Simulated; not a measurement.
A self-consistent single point of a (111) slab of Pd (cut from a parent of space group no. 225; 5 atoms in the cell) with the unnamed code.

Method of the run: PBE (plane waves, PAW; the unnamed code).

```
CELL_PARAMETERS angstrom
      2.75890     0.00000     0.00000
      1.37945     2.38928     0.00000
      0.00000     0.00000    23.01048
ATOMIC_POSITIONS crystal
  Pd 0.33333 0.33333 0.30421
  Pd 0.66667 0.66667 0.40211
  Pd 0.00000 0.00000 0.50000
  Pd 0.33333 0.33333 0.59790
  Pd 0.66667 0.66667 0.69579
```

Reference input (self-consistent single point, DFT, PBE, plane waves, default PAW files): basis.ecutwfc = 420 eV; kpoints.mp_grid.grid = 12 12 1; hamiltonian.xc = pbe; hamiltonian.pseudopotentials = {kind: paw} (the program's default PAW files); scf.occupations.method = fermi_dirac; scf.occupations.width = 0.1 eV. This run's input differs from it in these lines:

Input for the unnamed code:
```diff
@@ -15,3 +15,3 @@
 kpoints:
-  mp_grid: { grid: [12, 12, 1] }
+  mp_grid: { grid: [22, 22, 1] }
 hamiltonian:
```

The program printed (abridged):

```
SCF iter   1: F=—  HF=-34863.342251 eV  |F-HF|=—  |Δ(HF+E_count)|=         —  Δρ=1.31e-2  dr2=2.50e0  ethr=1.77e-3  ⟨swp⟩=7.7  Hψ=11589  notcnv=0  defer=9
all-band conjugate gradients solve this SCF's bands
preconditioner: auto → LDOS
SCF iter   2: F=—  HF=-34863.313189 eV  |F-HF|=—  |Δ(HF+E_count)|=   2.91e-2  Δρ=7.12e-3  dr2=2.28e-1  ethr=1.77e-3  ⟨swp⟩=2.4  Hψ=3486  notcnv=0  defer=61
   [... lines left out ...]
SCF iter   7: F=—  HF=-34863.304740 eV  |F-HF|=—  |Δ(HF+E_count)|=   4.09e-6  Δρ=3.06e-5  dr2=3.11e-6  ethr=9.94e-9  ⟨swp⟩=2.0  Hψ=4090  notcnv=0  defer=66
SCF iter   8: F=—  HF=-34863.304741 eV  |F-HF|=—  |Δ(HF+E_count)|=   1.31e-6  Δρ=1.96e-5  dr2=1.21e-6  ethr=3.46e-9  ⟨swp⟩=1.3  Hψ=2759  notcnv=0  defer=66
SCF iter   9: F=—  HF=-34863.304742 eV  |F-HF|=—  |Δ(HF+E_count)|=   1.72e-7  Δρ=8.77e-6  dr2=2.92e-7  ethr=1.34e-9  ⟨swp⟩=1.6  Hψ=3176  notcnv=0  defer=66
SCF iter  10: F=-34863.304742 eV  HF=-34863.304742 eV  |F-HF|=2.51e-8  |Δ(HF+E_count)|=   7.74e-8  Δρ=1.81e-6  dr2=8.49e-9  ethr=1.11e-10  ⟨swp⟩=12.9  Hψ=12069  notcnv=0
SCF 1 converged in 10 iterations: F = -34863.304742 eV  dr2 = 8.49e-9
Free energy (F): -34863.304742 eV
Internal energy: -34862.970670 eV  (E = F + TS)
E sigma→0 (E₀):  -34863.137706 eV
Entropy (-TS):   -0.334072 eV (-66.814 meV/atom)
Fermi energy:    6.973796 eV
--- Forces (eV/Å), atoms counted from 1 ---
  atom   1  Pd     0.00000000    -0.00000000    -0.25643183
  atom   2  Pd     0.00000000    -0.00000000     0.05562801
  atom   3  Pd     0.00000000     0.00000000     0.00000000
  atom   4  Pd     0.00000000     0.00000000    -0.05562801
  atom   5  Pd    -0.00000000     0.00000000     0.25643183
--- Stress (GPa, compression-positive) ---
        0.645392      -0.000000       0.000000
       -0.000000       0.645392       0.000000
        0.000000       0.000000       2.175532
  P = ⅓ Tr σ = 1.1554 GPa (11.554 kbar)
  The stress holds the Pulay correction. Without it, at fixed plane waves, as pw.x and ABINIT print it: P = 1.1225 GPa
```

The run converged in 10 iterations. Against the reference run the free energy rises by 2.0 meV/atom and the largest force goes from 0.242 to 0.256 eV/Å.

The starting cell has typed, rounded lattice constants, without a prior relaxation at this level. The slab is cut from that crystal, and its faces are unrelaxed. Its lattice was rescaled by up to half a per cent. Spin polarisation is off.
